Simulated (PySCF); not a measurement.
Gas-phase reaction: F + C2H5 + 4 CHF2 ⇌ 3 CH3CF3

Method: PySCF energies plus ideal-gas RRHO corrections (1 bar). S°(298 K) at PBE0/def2-TZVP differs from the NASA 1993 table for C2H5 (+9 J/mol/K); whether the harmonic model or the table's entry is off was not settled. † marks an energy on the PBE0/def2-TZVP geometry and frequencies; other levels use their own. MP2 and CCSD(T) freeze the core. 6-31G* has spherical d functions here. Open shells (unrestricted): F (multiplicity 2, electronic degeneracy 6), C2H5 (multiplicity 2), CHF2 (multiplicity 2); the rest are closed-shell singlets. Spin-orbit splitting is ignored; it lowers the true energy and changes the entropy of F. B3LYP is the form with VWN-RPA correlation. CHF2: computed as isolated molecules; such fragments, hydroxides, amides, oligomers or adducts are transient or little studied in the gas. MP2 isn't extrapolated to the basis-set limit; its ΔH°(298 K) is -1525.2 kJ in def2-SVP and -1523.2 kJ in def2-TZVPP. CCSD(T) isn't extrapolated to the basis-set limit; its ΔH°(298 K) is -1469.8 kJ in def2-SVP and -1461.7 kJ in def2-TZVPP. The harmonic model lacks anharmonicity and excited electronic states, which grow with temperature; levels with a mode under 35 cm⁻¹ are left out. Internal rotation in C2H5, CH3CF3 is treated as a harmonic vibration of one conformer, which makes the entropy rough.

```tsv
level	ΔE electronic, kJ	ΔH°(298 K), kJ	ΔS°(298 K), J/K	ΔG°(1400 K), kJ
B3LYP/6-31G*	-1502	-1460	-582	-654
B3LYP/def2-TZVP†	-1413	-1374	-582	-569
CCSD(T)/def2-SVP†	-1509	-1470	-582	-665
CCSD(T)/def2-TZVPP†	-1501	-1462	-582	-657
MP2/def2-TZVPP†	-1563	-1523	-582	-719
PBE0/def2-QZVP†	-1454	-1414	-582	-610
PBE0/def2-TZVP	-1460	-1420	-582	-616
LDA/def2-TZVP†	-1735	-1695	-582	-891
ωB97M-V/def2-TZVP†	-1534	-1495	-582	-690
ωB97X-V/def2-TZVP†	-1515	-1475	-582	-671
```
ΔH° is lowest at LDA/def2-TZVP† and highest at B3LYP/def2-TZVP†. No reference value is set beside these.
